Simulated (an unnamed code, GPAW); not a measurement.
# butane-1,4-diamine between two Au chains: relaxation, then transmission at several levels, part 2 of 4

How well does butane-1,4-diamine between two Au chains conduct once its atoms have relaxed, and how much do cheaper levels lose?

GPAW 26.7.0 and the unnamed code; unnamed-code plane waves; relaxation of the junction with the lead ends held (the session's first sound run).

So far. Step 2 (Relaxing the atoms): The relaxation lowered the energy of the cell by 1.76 eV.

### Step 3. Plane-wave reference (PBE)

A plane-wave run comes first: its basis does not favour the atoms, so it serves as the reference for the orbital bases.

This step: unnamed-code plane waves; Landauer transmission by layers, zero bias (unnamed code).

The input, input.yaml:

```yaml
crystal:
  lattice:
    - [9.2346279566, 0.0, 0.0]
    - [0.0, 9.0, 0.0]
    - [0.0, 0.0, 38.3728066889]
  atoms:
    - { symbol: Au, position: [0.5, 0.5, 0.0338781578] }
    - { symbol: Au, position: [0.5, 0.5, 0.1016344734] }
    - { symbol: Au, position: [0.5, 0.5, 0.169390789] }
    - { symbol: Au, position: [0.5, 0.5, 0.2371471046] }
    - { symbol: Au, position: [0.6139492057, 0.5098958517, 0.3001837703] }
    - { symbol: Au, position: [0.5240992943, 0.5077727407, 0.3630751861] }
    - { symbol: "N", position: [0.4399894064, 0.5071953069, 0.4176620255] }
    - { symbol: H, position: [0.3734279874, 0.5981349727, 0.4180957772] }
    - { symbol: H, position: [0.3734903266, 0.4161842411, 0.4180590153] }
    - { symbol: H, position: [0.6064560686, 0.6041147982, 0.4469652127] }
    - { symbol: H, position: [0.6042944848, 0.4082534221, 0.4472866943] }
    - { symbol: C, position: [0.534884008, 0.5070515396, 0.4490220286] }
    - { symbol: C, position: [0.4519584386, 0.5090382872, 0.48387183] }
    - { symbol: H, position: [0.3826781879, 0.6087877839, 0.4848054488] }
    - { symbol: H, position: [0.3782712601, 0.4126818999, 0.4848126707] }
    - { symbol: H, position: [0.6191334512, 0.4058491208, 0.5154298639] }
    - { symbol: H, position: [0.626090943, 0.6018374812, 0.5150855628] }
    - { symbol: C, position: [0.551147317, 0.506532047, 0.5161903456] }
    - { symbol: C, position: [0.4681805441, 0.5107140377, 0.5510245156] }
    - { symbol: H, position: [0.3930826719, 0.4164419431, 0.552885159] }
    - { symbol: H, position: [0.4024638432, 0.6120827297, 0.5529077504] }
    - { symbol: H, position: [0.6238284885, 0.4109511798, 0.582190737] }
    - { symbol: H, position: [0.6344671398, 0.5925662279, 0.5819001437] }
    - { symbol: "N", position: [0.5627479246, 0.5058679631, 0.5824316376] }
    - { symbol: Au, position: [0.4784773448, 0.512892457, 0.6370056912] }
    - { symbol: Au, position: [0.3878440406, 0.5243152036, 0.6997867421] }
    - { symbol: Au, position: [0.5, 0.5, 0.7628528954] }
    - { symbol: Au, position: [0.5, 0.5, 0.830609211] }
    - { symbol: Au, position: [0.5, 0.5, 0.8983655266] }
    - { symbol: Au, position: [0.5, 0.5, 0.9661218422] }
kpoints:
  mp_grid: { grid: [1, 1, 2] }
hamiltonian:
  xc: pbe
scf:
  occupations: { method: fermi_dirac, width: 0.1 }
output:
  transmission:
    leads: [[0, 1]]
    e_range: [-2, 2]
    de: 0.025
    kmesh: [1, 1]
    reduced_basis: true
  write_potential: true
  write_density: true
  volumetric_format: npy
  elf: true
```

The run is started by

```sh
$ dft run input.yaml --threads 4 --pin off --max-ram 8192MiB --backend cpu --events-out ev --progress --plain --runs-dir out
```

Numbers of over 12 decimals in the logs are rounded to 6 here.

The program printed:

```text
[...]
Crystal: 30 atoms, lattice volume = 3189.227 Å³
Basis set: ecut = 420 eV, 62345 PW (Γ)
Bands: 163, of which v1, the nominal top of the filled ones, is band 133 counted from 1 (132 counted from 0)
Symmetry: 1 space group operations
[...]
k-points: 2
[...]
SCF iter   1: F=—  HF=-159741.891981 eV  |F-HF|=—  |Δ(HF+E_count)|=         —  Δρ=3.60e-3  dr2=4.33e0  ethr=1.77e-3  ⟨swp⟩=8.5  Hψ=1504  notcnv=0  defer=11
[...]
SCF iter  12: F=-159741.219780 eV  HF=-159741.219780 eV  |F-HF|=3.71e-8  |Δ(HF+E_count)|=   1.24e-7  Δρ=8.90e-7  dr2=8.61e-8  ethr=3.76e-11  ⟨swp⟩=24.5  Hψ=1749  notcnv=0
SCF 1 converged in 12 iterations: F = -159741.219780 eV  dr2 = 8.61e-8
[...]
transmission: 49 of 294 steps passed
transmission: 98 of 294 steps passed
[...]
transmission: 294 of 294 steps passed
WARN: The output density's exchange-correlation potential varies sharply where the density is thin. Do not read a vacuum level from v_tot or v_xc, or from such a field of the output density. On a cell that repeats whose density bears no net charge and no dipole along the vacuum's axis use v_es (v_loc + v_h of the components); under efield.dipole_correction with no amplitude use v_es + v_field, which holds any externa [...]
SCF converged after 12 iterations
Free energy (F): -159741.219780 eV
[...]
Internal energy: -159740.859273 eV  (E = F + TS)
E sigma→0 (E₀):  -159741.039526 eV
Entropy (-TS):   -0.360507 eV (-12.017 meV/atom)
Fermi energy:    -3.398832 eV
[...]
--- Band table (eV) ---
  k-point 0: bands = [... 129 lower, -3.8070, -3.6684, -3.6253, -3.6055, -3.3174, -2.5931, -1.7651, -1.2094, ... 26 higher]
  k-point 1: bands = [... 129 lower, -3.8012, -3.6670, -3.6260, -3.6055, -3.3285, -2.5729, -1.7955, -1.3339, ... 26 higher]
--- Transmission ---
  basis      : 733 plane waves across, 49 finite elements along
  points     : 1, standing for a mesh of 1 x 1
  filling    : by the input's occupations and mesh, since the crystals that have channels conduct as metals do. If one of these is a semiconductor, that mesh has misplaced its level
  energies   : 161 from -2.000000 to 2.000000 eV about the Fermi level, 0.025000 eV apart; the leads are filled to 0.000000 eV, and channels, transmission and decay are at 0.000000 eV
  crystal 0  : Au1, at the sites [0, 1], period 2.6000 Å, over 20.80 Å; its Hamiltonian steps by up to 30.8 meV: too much for a lead, lay more layers or, if its atoms are ordered, name the step of that order
    offset         : up to 0.0000 Å between an atom of the period and one for which it stands
    filled         : 104.2 meV over the level at which it is neutral
    channels       : 1.000000e0 a spin
    conductance    : 9.5195e13 S/m² at 300 K; may be off by some 0.0 % by where its bands' edges are placed, 71.7 % from the distance to neutral
  junction   : crystal 0 to crystal 0, 0.70 to 36.47 Å
    transmission   : 8.894137e-4 a spin
    error estimate : 2.861732e-8 a spin from the reduction of the transverse basis, at the most 3.726861e-5 at -1.450000 eV
    conductance    : 8.3392e10 S/m² at 300 K (8.3495e10 on every other energy)
    error estimate : 0.1 % from the energy spacing and 0.0 % from band edges of the leads and from resonances (wavevectors taken as independent; lower de), 0.0 % from the reduction of the transverse basis, 3.7 % from the steps of its leads' Hamiltonians or their offsets (lay more layers), 14.1 % from the distance to neutral
    resistance     : 1.1981e1 Ω µm² beyond half of each lead's own
```

The job ended after 5.2 min (4 threads of Arm Neoverse N1, shared host; peak memory 4.9 GiB; 15 min of CPU time).

In the SCF lines HF is the Harris–Foulkes energy and dr2 the Hartree energy of the density residual, in eV; the loop may stop once dr2 is under the threshold and the program's other checks hold. Hψ counts applications of the Hamiltonian.

Numbers from this step:

* free energy: -159741.2198 eV
* lead level: 0 eV from the Fermi level
* transmission at the Fermi level (one spin): 8.89e-4
* open channels of the lead at the Fermi level (one spin): 1
* step of the potential along the lead: 30.8 meV
* offset of the lead: 0 Å
* filling of the lead less its bulk value, in size: 104.2 meV
* conductance: 8.95e-4 G₀

One spin. The transmission, zone mean by energy, zero at the Fermi level:

| energy (eV) | transmission, zone mean |
| --- | --- |
| -2.000 | 0.00957 |
| -1.900 | 0.0100 |
| -1.800 | 0.00905 |
| -1.700 | 3.7e-4 |
| -1.600 | 0.00267 |
| -1.575 | 0.00327 |
| -1.500 | 5.5e-4 |
| -1.425 | 0.0337 |
| -1.400 | 0.0217 |
| -1.300 | 8.2e-4 |
| -1.200 | 0.00183 |
| -1.125 | 0.0252 |
| -1.100 | 0.0128 |
| -1.000 | 0.00278 |
| -0.900 | 0.00171 |
| -0.800 | 0.00136 |
| -0.700 | 0.00120 |
| -0.600 | 0.00111 |
| -0.500 | 0.00106 |
| -0.400 | 0.00104 |
| -0.300 | 0.00113 |
| -0.200 | 0.00141 |
| -0.100 | 9.5e-4 |
| 0.000 | 8.9e-4 |
| 0.100 | 8.6e-4 |
| 0.200 | 8.6e-4 |
| 0.300 | 8.8e-4 |
| 0.400 | 9.3e-4 |
| 0.500 | 0.00100 |
| 0.600 | 0.00111 |
| 0.700 | 0.00124 |
| 0.800 | 0.00141 |
| 0.900 | 0.00162 |
| 1.000 | 0.00190 |
| 1.100 | 0.00224 |
| 1.200 | 0.00266 |
| 1.300 | 0.00316 |
| 1.400 | 0.00372 |
| 1.500 | 0.00427 |
| 1.600 | 0.00461 |
| 1.625 | 0.00462 |
| 1.700 | 0.00429 |
| 1.800 | 0.00256 |
| 1.900 | 1.0e-5 |
| 2.000 | 0.0199 |

One spin. Table of open channels, zone mean by energy, zero at the Fermi level:

| energy (eV) | open channels, zone mean |
| --- | --- |
| -2.000 | 3 |
| -1.800 | 3 |
| -1.600 | 3 |
| -1.400 | 5 |
| -1.200 | 5 |
| -1.000 | 6 |
| -0.800 | 4 |
| -0.600 | 4 |
| -0.400 | 4 |
| -0.200 | 3 |
| 0.000 | 1 |
| 0.200 | 1 |
| 0.400 | 1 |
| 0.600 | 1 |
| 0.800 | 1 |
| 1.000 | 1 |
| 1.200 | 1 |
| 1.400 | 1 |
| 1.600 | 1 |
| 1.800 | 1 |
| 2.000 | 1 |

Crystal 0, spin -, k parallel (0, 0); distinct values, listed up to 1.5 1/Å. Im kz of the slowest decaying states against energy, zero at the Fermi level:

| energy (eV) | decay 1 (Å⁻¹) | decay 2 (Å⁻¹) | decay 3 (Å⁻¹) | decay 4 (Å⁻¹) |
| --- | --- | --- | --- | --- |
| -2.000 | 0.621 | 0.704 | 0.704 | 1.45 |
| -1.800 | 0.550 | 0.575 | 0.576 | 1.43 |
| -1.600 | 0.377 | 0.377 | 0.466 | 1.41 |
| -1.400 | 0.360 | 1.39 | 1.40 | 1.40 |
| -1.200 | 0.199 | 1.37 | 1.38 | 1.38 |
| -1.000 | 1.36 | 1.36 | 1.36 | 1.47 |
| -0.800 | 0.357 | 0.357 | 1.34 | 1.34 |
| -0.600 | 0.535 | 0.535 | 1.32 | 1.32 |
| -0.400 | 0.646 | 1.30 | 1.30 | 1.30 |
| -0.200 | 0.108 | 0.728 | 1.28 | 1.28 |
| 0.000 | 0.123 | 0.125 | 0.254 | 0.792 |
| 0.200 | 0.197 | 0.198 | 0.342 | 0.844 |
| 0.400 | 0.245 | 0.245 | 0.410 | 0.888 |
| 0.600 | 0.279 | 0.280 | 0.465 | 0.926 |
| 0.800 | 0.306 | 0.306 | 0.511 | 0.959 |
| 1.000 | 0.326 | 0.327 | 0.550 | 0.988 |
| 1.200 | 0.342 | 0.343 | 0.584 | 1.01 |
| 1.400 | 0.354 | 0.354 | 0.614 | 1.04 |
| 1.600 | 0.362 | 0.363 | 0.640 | 1.06 |
| 1.800 | 0.367 | 0.367 | 0.663 | 1.05 |
| 2.000 | 0.369 | 0.369 | 0.683 | 1.02 |

Crystal 0, spin -, k parallel (0, 0). The Re kz of states that move upwards by energy, zero at the Fermi level:

| energy (eV) | channel 1 (Å⁻¹) | channel 2 (Å⁻¹) | channel 3 (Å⁻¹) | channel 4 (Å⁻¹) | channel 5 (Å⁻¹) | channel 6 (Å⁻¹) |
| --- | --- | --- | --- | --- | --- | --- |
| -2.000 | -0.692 | -0.691 | 0.643 | - | - | - |
| -1.800 | -0.628 | -0.627 | 0.671 | - | - | - |
| -1.600 | -0.568 | -0.567 | 0.700 | - | - | - |
| -1.400 | -0.510 | -0.509 | 0.290 | 0.290 | 0.732 | - |
| -1.200 | -0.453 | -0.452 | 0.616 | 0.616 | 0.766 | - |
| -1.000 | -0.396 | -0.396 | 0.228 | 0.806 | 0.937 | 0.937 |
| -0.800 | -0.338 | -0.337 | 0.379 | 0.854 | - | - |
| -0.600 | -0.276 | -0.275 | 0.482 | 0.917 | - | - |
| -0.400 | -0.205 | -0.204 | 0.562 | 1.01 | - | - |
| -0.200 | -0.108 | -0.106 | 0.624 | - | - | - |
| 0.000 | 0.674 | - | - | - | - | - |
| 0.200 | 0.715 | - | - | - | - | - |
| 0.400 | 0.749 | - | - | - | - | - |
| 0.600 | 0.778 | - | - | - | - | - |
| 0.800 | 0.805 | - | - | - | - | - |
| 1.000 | 0.829 | - | - | - | - | - |
| 1.200 | 0.851 | - | - | - | - | - |
| 1.400 | 0.873 | - | - | - | - | - |
| 1.600 | 0.893 | - | - | - | - | - |
| 1.800 | 0.913 | - | - | - | - | - |
| 2.000 | 0.932 | - | - | - | - | - |

The electrostatic potential energy of an electron (with the applied field's), less the Fermi level, planar mean oscillates, so the rows of the table below give means over windows of 2 Å about each position, cut where the curve ends. Its first 14 maxima inside the range that stand out by 2 % of the span (Å: eV): 2.6: 6.04, 5.3: 5.97, 7.8: 5.86, 10.2: 5.35, 12.6: 4.88, 14.9: 3.66, 16.6: 2.31, 17.9: 2.39, 19.2: 2.18, 20.5: 2.39, 21.7: 2.32, 23.4: 3.66, 25.7: 4.87, 28.1: 5.34. Its first 14 minima: 1.3: 4.46, 4.0: 4.43, 6.5: 4.38, 9.1: 4.10, 11.5: 3.69, 14.1: 2.80, 16.1: 1.65, 17.2: 1.30, 18.6: 1.21, 19.8: 1.21, 21.2: 1.30, 22.3: 1.65, 24.3: 2.80, 26.9: 3.68.

Electrostatic potential energy of an electron (with the applied field's), less the Fermi level, planar mean against z; means over each step:

| z (Å) | electrostatic potential energy of an electron (with the applied field's), less the Fermi level, planar mean (eV) |
| --- | --- |
| 0 | 5.48 |
| 2 | 5.29 |
| 4 | 5.01 |
| 6 | 5.10 |
| 8 | 5.25 |
| 10 | 4.76 |
| 12 | 4.24 |
| 14 | 3.36 |
| 16 | 2.45 |
| 18 | 1.76 |
| 20 | 1.88 |
| 22 | 2.05 |
| 24 | 3.24 |
| 26 | 4.27 |
| 28 | 4.73 |
| 30 | 5.04 |
| 32 | 4.97 |
| 34 | 5.12 |
| 36 | 5.45 |
| 38 | 5.13 |

The valence density, planar mean oscillates, so the rows of the table below give means over windows of 2 Å about each position, cut where the curve ends. Its first 14 maxima inside the range that stand out by 2 % of the span (Å: e/Å³): 1.3: 0.206, 3.8: 0.204, 6.5: 0.206, 9.1: 0.207, 11.5: 0.207, 13.9: 0.207, 16.1: 0.0830, 17.2: 0.0685, 18.6: 0.0689, 19.8: 0.0689, 21.2: 0.0685, 22.3: 0.0830, 24.4: 0.207, 26.9: 0.207. Its first 14 minima: 2.6: 0.0149, 5.3: 0.0148, 7.8: 0.0152, 10.4: 0.0183, 12.8: 0.0206, 15.1: 0.0189, 16.6: 0.0514, 17.9: 0.0399, 19.2: 0.0491, 20.5: 0.0399, 21.7: 0.0512, 23.3: 0.0189, 25.6: 0.0208, 28.0: 0.0183.

Table of valence density, planar mean by z; means over each step:

| z (Å) | valence density, planar mean (e/Å³) |
| --- | --- |
| 0 | 0.0577 |
| 2 | 0.0893 |
| 4 | 0.109 |
| 6 | 0.100 |
| 8 | 0.0632 |
| 10 | 0.0819 |
| 12 | 0.103 |
| 14 | 0.110 |
| 16 | 0.0535 |
| 18 | 0.0559 |
| 20 | 0.0533 |
| 22 | 0.0616 |
| 24 | 0.104 |
| 26 | 0.0855 |
| 28 | 0.0734 |
| 30 | 0.0877 |
| 32 | 0.109 |
| 34 | 0.101 |
| 36 | 0.0643 |
| 38 | 0.103 |

Valence density in the ca plane at fractional y = 0.506, with atoms of Au and N and C within 0.2 Å of it. It is the smooth field of the valence electrons, not physical close to the nuclei.

Ten steps, logarithmic in the rise over the least value, from '0' (0 e/Å³) to '9' (13 e/Å³), each cell a mean:
```
00000000000000000000000000000000000000000000
00000000000000000000000000000000000000000000
00000000000000000000000000000000000000000000
00000000000000000000000000000000000000000000
00000000000000000000000000000000000000000000
00000000000112110000000000000000000000000000
00000000001344321000000000000000000000000000
00000000112578742111110000011100001221000122
21111222223799863234431000123321012342111355
53223565324799863467763111235432124554223566
85335788633578743589974222345543335555444677
96336999742345433589984345555555555555555566
86336899731122112478863467654455555444555443
64224677421000001245542467653335554223455321
32112343210000000112211346532123442111343210
11000111000000000000000123321012221000122100
00000000000000000000000011100000110000000000
00000000000000000000000000000000000000000000
00000000000000000000000000000000000000000000
00000000000000000000000000000000000000000000
00000000000000000000000000000000000000000000
00000000000000000000000000000000000000000000
00000000000000000000000000000000000000000000
00000000000000000000000000000000000000000000
```
Columns run along c (16.0 Å, from fractional 0.18 to 0.60 of the cell), rows up along a (9.2 Å). Atoms in or near the plane, at fractional coordinates: Au at (0.24, 0.50), Au at (0.30, 0.61), Au at (0.36, 0.52), N at (0.42, 0.44), C at (0.45, 0.53), C at (0.48, 0.45), C at (0.52, 0.55), C at (0.55, 0.47), N at (0.58, 0.56).

Electrostatic potential energy in the ca plane at fractional y = 0.506, with atoms of Au and N and C within 0.2 Å of it. With pseudopotentials it is smooth inside the atoms' cores, unlike the true potential.

Values in eV, 13 rows by 16 columns, each cell a mean:
```
  3   2   2   2   2   1   1   1   0   0   0   0   0   0   0   0
  3   2   2   2   2   2   1   1   0   0   0   0   0   0   0   0
  3   2   2   1   1   2   1   1   0   0  -1  -1  -1  -1  -1   0
  2   2  -2 -16  -4   1   1   1   0  -1  -1  -1  -1  -1  -2  -1
  0  -2 -12 -50 -23  -6  -7   0  -2  -5  -2  -7  -6  -3 -16  -2
-20 -34 -12 -45 -20 -36 -39  -3 -13 -40  -7 -35 -29 -15 -50 -10
-33 -48  -7  -7  -3 -37 -41 -16 -33 -35 -37 -28 -28 -42 -19 -17
-13 -23  -1   2   1  -8 -10 -22 -35  -6 -36 -12 -11 -26  -2  -8
  1   1   2   2   2   1   0  -4  -6  -2  -4  -2  -2  -2   0   0
  2   2   2   2   2   1   0  -1  -1  -1  -1  -1  -1   0   0   1
  3   2   2   2   2   1   1   0  -1  -1  -1  -1   0   0   0   1
  3   2   2   2   2   1   1   0   0   0   0   0   0   0   0   1
  3   2   2   2   2   1   1   0   0   0   0   0   0   0   0   1
```
Columns run along c (16.0 Å, from fractional 0.21 to 0.63 of the cell; values clipped at the 3rd and 97th percentile), rows up along a (9.2 Å). Atoms in or near the plane, at fractional coordinates: Au at (0.24, 0.50), Au at (0.30, 0.61), Au at (0.36, 0.52), N at (0.42, 0.44), C at (0.45, 0.53), C at (0.48, 0.45), C at (0.52, 0.55), C at (0.55, 0.47), N at (0.58, 0.56).

ELF in the ca plane at fractional y = 0.506, with atoms of Au and N and C within 0.2 Å of it. It is the smooth field of the valence electrons, not physical close to the nuclei.

Ten even steps from '0' (0.00) to '9' (0.92), each cell a mean:
```
00000000000000000000000000000000000000000000
00000000000000000000000000000000000000000000
00000000000000000000000000000000000000000000
00000000111110000000000000000000000000000000
00000001222210000000000000000000000000000000
00000001233221111111000000000000000000000000
01111012344321112221000011100001221001221000
12222112465432223332100133310013542002454200
22333213677533334443100256520025763103776421
23454323677533355543101366641145455325745742
34665323556433467652244542365576138757725842
35776423344333467742698862598699579847979833
35676422333222456533884886895268778414667424
23555321122112345423852664464245334555411124
12344311011012333312566741146763102676300124
11233210000001233210256530025652001454200123
01122110000000122100023310012321000122100022
00111100000000011000001100001110000000000011
00000000000000000000000000000000000000000001
00000000000000000000000000000000000000000000
00000000000000000000000000000000000000000000
00000000000000000000000000000000000000000000
00000000000000000000000000000000000000000000
00000000000000000000000000000000000000000000
```
Columns run along c (16.0 Å, from fractional 0.21 to 0.63 of the cell), rows up along a (9.2 Å). Atoms in or near the plane, at fractional coordinates: Au at (0.24, 0.50), Au at (0.30, 0.61), Au at (0.36, 0.52), N at (0.42, 0.44), C at (0.45, 0.53), C at (0.48, 0.45), C at (0.52, 0.55), C at (0.55, 0.47), N at (0.58, 0.56).

The largest of the program's own error estimates on the conductance is 14 %. T at the Fermi level is 8.9e-4; the potential still steps by 30.8 meV from one lead period to the next, more than the program accepts for a lead, so the cell is too short for a firm reference, and the program's own error estimates apply.

[end of part 2 of 4]

[Logs are printed without paths, hosts, clocks, repeated set-up lines and the standing remarks that a program may print on its own settings, such as how far it seeks lower states.]

[Hosts, paths, dates, database ids (printed as entryN), source tags and the programs' standing remarks are cut or masked in the printed files.]
